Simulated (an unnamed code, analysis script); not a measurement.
**MnIr: anisotropy against c/a at fixed volume**

How does the magnetocrystalline anisotropy of MnIr follow c/a at fixed volume?

Main program and level: unnamed code; PBE, PAW set soft_1.

## (1) The structure

Symmetry: P4/mmm, No. 123, tetragonal system. The conventional cell has a = 2.783 Å, b = 2.783 Å, c = 3.496 Å, α = 90.00°, β = 90.00°, γ = 90.00°. Mn has 8 Ir at 2.63 Å and 4 Mn at 2.78 Å nearest. Nearest to Ir lie 8 Mn at 2.63 Å and 4 Ir at 2.78 Å. Farther neighbours are not listed.

This is the database's cell with c/a scaled by 0.94 at fixed volume.

## (2) The first member, moments along [001]

A collinear run gave the moments typed here. Each cell is then solved with spin–orbit coupling for two directions of the moments, alike in all else.

Input file input.yaml:

```yaml
crystal:
  lattice:
    - [2.782702, 0.0, 0.0]
    - [0.0, 2.782702, 0.0]
    - [0.0, 0.0, 3.495783]
  atoms:
    - { symbol: Mn, position: [0.5, 0.5, 0.5], spin: 2.81, spin_axis: [0.0, 0.0, 1.0] }
    - { symbol: Ir, position: [0.0, 0.0, 0.0] }
kpoints:
  mp_grid: { grid: [19, 19, 14] }
hamiltonian:
  xc: pbe
  noncollinear_xc: locally_collinear
  pseudopotentials: { kind: paw_fr, paw: { folder: soft_1 } }
scf:
  occupations: { method: fermi_dirac, width: 0.05 }
  max_iter: 120
  convergence: { dr2_threshold: 1.0e-08 }
  lower_state_search: "off"
basis:
  ecutwfc: 420.0
magnetization:
  noncollinear: true
  spin_orbit: true
output:
  hubbard: { sites: [{ species: Ir, l: d }, { species: Mn, l: d }] }
```

Run with:

```console
dft run input.yaml --threads 1 --pin off --max-ram 2048MiB --backend cpu --events-out ev --progress --plain --runs-dir out
```

Numbers of over 12 decimals in the logs are rounded to 6 here.

Log:

```text
Engine: dft, aarch64-unknown-linux-gnu
Pseudopotentials: kind: paw_fr
Pseudopotential: Mn, paw, valence charge 15, recommended cutoff 420 eV (normal), soft_1/Mn.paw
Pseudopotential: Ir, paw, valence charge 17, recommended cutoff 420 eV (normal), soft_1/Ir.paw
Functional definition: PBE
  parameter kappa = 0.804
  parameter beta = 0.066725
  exchange = pbe_x(kappa = kappa, mu = beta*pi^2/3)
  correlation = pbe_c(beta = beta)
Crystal: 2 atoms, lattice volume = 27.069 Å³
Basis set: ecut = 420 eV, 535 PW (Γ)
Bands: 40, of which v1, the nominal top of the filled ones, is band 32 counted from 1 (31 counted from 0)
Symmetry: 8 space group operations + 8 with time reversal
Magnetic group: BNS 123.345 (UNI 1005), of the structure as read, at distance tolerance 3.0e-5 Å
k-points: 440 of 5054 (time reversal used)
Projection manifold: j_resolved (fully-relativistic pseudo-atomic orbitals)
Non-local potential: Mn, projectors of the file, resolved by j, l = 0: 3, l = 1: 4, l = 2: 6, l = 3: 2
Non-local potential: Ir, projectors of the file, resolved by j, l = 0: 3, l = 1: 4, l = 2: 4, l = 3: 2
PAW form: soft (Blöchl's): semilocal exchange-correlation on the pseudo side does not see the compensation charge
PAW one-centre angular grid: Mn, 590 points (default); XC on its mesh's 2633 points in the sphere
PAW one-centre angular grid: Ir, 590 points (default); XC on its mesh's 2883 points in the sphere
Initial density: superposition of atomic densities (chi_scale 0.1, normalization cell)
Starting moments: Σ|m| = 2.81 μB on 1 of 2 sites
Initial wavefunctions: pseudopotential atomic-orbital guess
Functional: x = pbe(κ = 0.804, μ = 0.219515), c = pbe(β = 0.066725)
SCF iter   1: F=—  HF=-15868.032706 eV  |F-HF|=—  |Δ(HF+E_count)|=         —  Δρ=6.61e-2  dr2=1.65e0  dr2_m=1.07e-1  ethr=3.10e-3  |M|=2.42e0 ∫|m|=2.60e0 μB  |m|>n=0.0e0 m-floor=0.0e0 τ_xc=0.0e0  β_m=0.30  ⟨swp⟩=7.4  Hψ=82629  notcnv=0  defer=3
preconditioner: auto → none  [metal: Δε(μ)=0.002 eV  Ē_g=5.379 eV  σ=0.050 eV  W_gap=0.01  n_scr=6 (ndim 8)  ℏωp=28.5 eV  f_vac=0.000  D(μ)=2.92/eV (n_scr^D=36)  sad-step TF]
SCF iter   2: F=—  HF=-15867.951620 eV  |F-HF|=—  |Δ(HF+E_count)|=   8.11e-2  Δρ=3.89e-2  dr2=3.29e-1  dr2_m=4.43e-2  ethr=3.10e-3  |M|=2.51e0 ∫|m|=2.67e0 μB  |m|>n=0.0e0 m-floor=0.0e0 τ_xc=9.3e-20  β_m=1.00  ⟨swp⟩=2.0  Hψ=23842  notcnv=0  defer=282
SCF iter   3: F=—  HF=-15867.973372 eV  |F-HF|=—  |Δ(HF+E_count)|=   2.18e-2  Δρ=2.77e-2  dr2=2.15e-1  dr2_m=2.80e-2  ethr=1.03e-3  |M|=2.60e0 ∫|m|=2.82e0 μB  |m|>n=0.0e0 m-floor=0.0e0 τ_xc=2.1e-19  β_m=1.00  ⟨swp⟩=2.2  Hψ=32882  notcnv=0  defer=282
[...]
SCF iter  17: F=-15867.999465 eV  HF=-15867.999468 eV  |F-HF|=2.17e-6  |Δ(HF+E_count)|=   1.66e-6  Δρ=2.09e-6  dr2=3.22e-10  dr2_m=8.11e-10  ethr=6.13e-12  |M|=2.88e0 ∫|m|=3.08e0 μB  |m|>n=0.0e0 m-floor=0.0e0 τ_xc=6.1e-19  ⟨swp⟩=3.1  Hψ=48549  notcnv=0
SCF 1 converged in 17 iterations: F = -15867.999465 eV  dr2 = 3.22e-10
[...]
SCF converged after 17 iterations
Stability not checked: this state was not tested for a lower state beside it, because this non-collinear magnet's GGA is evaluated by the locally collinear projection, under which the energy is not smooth in the magnetisation (locally_collinear_gga; see scf.lower_state_search)
Magnetization: |M| = 2.8783 μB,  M = (-0.0000, -0.0000, +2.8783) μB
Absolute magnetization: 3.0913 μB (∫|m|, with the PAW one-centre terms)
  site 0: m = (+0.0000, +0.0000, +2.8174) μB, |m| = 2.8174 μB  (R = 1.09 Å)
  site 1: m = (+0.0000, +0.0000, +0.0148) μB, |m| = 0.0148 μB  (R = 1.09 Å)
Free energy (F): -15867.999465 eV
Harris-Foulkes:  -15867.999468 eV  (|F-HF|=2.17e-6)
Internal energy: -15867.983462 eV  (E = F + TS)
E sigma→0 (E₀):  -15867.991464 eV
Entropy (-TS):   -0.016003 eV (-8.002 meV/atom)
Fermi energy:    21.312314 eV
--- Per-component energies (eV) ---
  E_band       = -301.539435
  E_kinetic    = 842.330232
  E_local      = -3086.419748  (includes V_loc(G=0)·N_el)
  E_nonlocal   = 654.063699
  E_hartree    = 1153.705389
  E_xc         = -334.660317
  E_vxc        = -390.435247  (∫ρ·V_xc dr)
  E_paw        = -10620.441611  (= ΣΔE_a)
  E_vpaw       = -628.489128  (= ΣTr[D̂ρ^β])
  E_aug_tail   = 0.000309  (compensation charges beyond the density's cutoff)
  E_ewald      = -4476.561415
  E_smearing   = -0.016003  (= −TS)
  E_closure    = -0.000000  (closes the sum)
  Σ components = -15867.999465   (vs F -15867.999465, Δ=0.00e0)
--- Band table (eV; the first three rows and the last of 440) ---
  k-point 0: bands = [... 28 lower, 20.5791, 20.7042, 21.5757, 21.9373, 22.0079, 22.4523, 23.1014, 23.5949, ... 4 higher]
  k-point 1: bands = [... 28 lower, 20.5495, 20.7167, 21.5267, 21.9083, 21.9126, 22.3586, 23.0622, 23.5324, ... 4 higher]
  k-point 2: bands = [... 28 lower, 20.4623, 20.7477, 21.3916, 21.6295, 21.8414, 22.1007, 22.9365, 23.2034, ... 4 higher]
  k-point 439: bands = [... 28 lower, 20.0591, 20.6585, 20.7440, 20.8514, 22.7154, 22.8543, 23.0268, 23.9293, ... 4 higher]
--- Occupation matrices: 2 shells (Löwdin-built; ε = 2.00e-2, provisional) ---
  Mn0 d_3D: site group D4h (4/mmm)
  Mn0 d_3D spinor Tr n = 5.7280  λ = 0.145 0.199 0.288 0.372 0.390 0.773 0.784 0.859 0.947 0.971  [z2 1.00 (Eg 1.00) E1/2g(1.00) | x2-y2 0.98 (T2g 0.98) E3/2g(1.00) | xy 0.98 (Eg 0.98) E3/2g(1.00) | 2× xz 0.50 (T2g 1.00) E1/2g(0.50) | 2× xz 0.50 (T2g 1.00) E1/2g(0.50) | xy 1.00 (Eg 1.00) E3/2g(1.00) | x2-y2 1.00 (T2g 1.00) E3/2g(1.00) | z2 1.00 (Eg 1.00) E1/2g(1.00)]
  Ir1 d_5D: site group D4h (4/mmm)
  Ir1 d_5D spinor Tr n = 7.9411  λ = 0.688 0.724 0.731 0.752 0.786 0.807 0.843 0.859 0.867 0.884  [x2-y2 0.79 (T2g 0.99) E3/2g(1.00) | 2× x2-y2 0.41 (T2g 0.59) E1/2g(0.50) | xz 0.35 (T2g 0.84) E3/2g(1.00) | xz 0.38 (T2g 0.77) E3/2g(1.00) | xz 0.35 (T2g 0.70) E1/2g(1.00) | 4× xy 0.36 (Eg 0.62) E1/2g(0.50)]
  Tr n, λ and their labels are of the run-group-symmetrised matrices; stabiliser: 16 of 32 elements of G0×{1,Θ} (closed), max defect 3.7e-15 at τ = 4.2e-3
```

The job ended after 4.6 min (1 thread of Arm Neoverse V1, shared host; peak memory 1.1 GiB).

## (3) The first member, moments along [100]

Changes to input.yaml since step 2:

```diff
@@ -6,3 +6,3 @@
   atoms:
-    - { symbol: Mn, position: [0.5, 0.5, 0.5], spin: 2.81, spin_axis: [0.0, 0.0, 1.0] }
+    - { symbol: Mn, position: [0.5, 0.5, 0.5], spin: 2.81, spin_axis: [1.0, 0.0, 0.0] }
     - { symbol: Ir, position: [0.0, 0.0, 0.0] }
```

Log:

```text
[...]
Crystal: 2 atoms, lattice volume = 27.069 Å³
Basis set: ecut = 420 eV, 535 PW (Γ)
Bands: 40, of which v1, the nominal top of the filled ones, is band 32 counted from 1 (31 counted from 0)
Symmetry: 4 space group operations + 4 with time reversal
[...]
k-points: 800 of 5054 (time reversal used)
Projection manifold: j_resolved (fully-relativistic pseudo-atomic orbitals)
[...]
k-point 2: bands = [... 28 lower, 20.4290, 20.8741, 21.2676, 21.7073, 21.8978, 22.0283, 22.9029, 23.3138, ... 4 higher]
  k-point 799: bands = [... 28 lower, 19.9139, 20.6646, 20.7495, 20.8412, 22.7208, 22.8538, 23.0277, 23.9274, ... 4 higher]
--- Occupation matrices: 2 shells (Löwdin-built; ε = 2.00e-2, provisional) ---
  Mn0 d_3D: site group D4h (4/mmm)
[...]
Ir1 d_5D: site group D4h (4/mmm)
[...]
[key lines of the parts left out:]
SCF converged after 23 iterations
Magnetization: |M| = 2.8691 μB,  M = (+2.8691, +0.0000, -0.0000) μB
Free energy (F): -15868.000350 eV
Fermi energy:    21.307774 eV
```

Wall time 13 min (1 thread); peak memory 1.6 GiB.

The energy lies 0.885 meV below that of the step before.

## (4) The series

The other members take other factors on c/a at fixed volume, with fractional positions and mesh kept. ΔE = E([100]) − E([001]), so ΔE > 0 favours [001]; 1 meV/Å³ is 160.2 MJ/m³.

| factor on c/a | mesh | ΔE (meV a cell) | K (MJ/m³) | ΔE at zero smearing (meV) | net spin moment (μB) | d orbital moment of the cell, first less second direction (μB) |
| --- | --- | --- | --- | --- | --- | --- |
| 0.94 | 19×19×14 | -0.885 | -5.24 | -0.859 | 2.88 | 0.0094 |
| 0.97 | 19×19×14 | -1.05 | -6.21 | -1.02 | 2.75 | 0.0095 |
| 1 | 19×19×14 | -0.518 | -3.06 | -0.456 | 1.58 | -0.0556 |
| 1.03 | 19×19×14 | -0.115 | -0.679 | -0.0148 | 1.48 | -0.0528 |
| 1.06 | 19×19×14 | -0.0349 | -0.207 | 0.0698 | 1.45 | -0.0473 |
| 1.1 | 19×19×14 | -0.0693 | -0.410 | 0.0188 | 1.43 | -0.0417 |

ΔE is a difference of free energies at a smearing of 0.05 eV.

## (5) Outcome

| Quantity | Value |
| --- | --- |
| ΔE at 0.94 | -0.885 meV |
| ΔE at 1.1 | -0.0693 meV |
| most positive ΔE | -0.0349 meV at 1.06 |

What this shows: ΔE runs from -1.05 to -0.0349 meV a cell; no line is fitted. At 1.03, 1.06 and 1.1 the sign is not resolved. No settled point favours [001]. ΔE favours [100] at 0.94, 0.97 and 1. The net moment itself changes strongly along the series, from 1.4 to 2.9 μB. Each point stands on one mesh, whose error is not tested. Magnetic dipole terms are not included. Only parallel order was typed, so where the real system orders otherwise this state is hypothetical. The atoms were not relaxed. In doubt: the program's search for lower states was switched off, so that the typed alignment is kept; lower states may exist.

[Logs and program files are shortened in this print: banners, set-up blocks, solver, clock and traceback lines can be left out without a mark of their own.]

[Logs are printed without paths, hosts, clocks, repeated set-up lines and the standing remarks that a program may print on its own settings, such as how far it seeks lower states.]

[Hosts, paths, dates, database ids (printed as entryN), source tags and the programs' standing remarks are cut or masked in the printed files.]
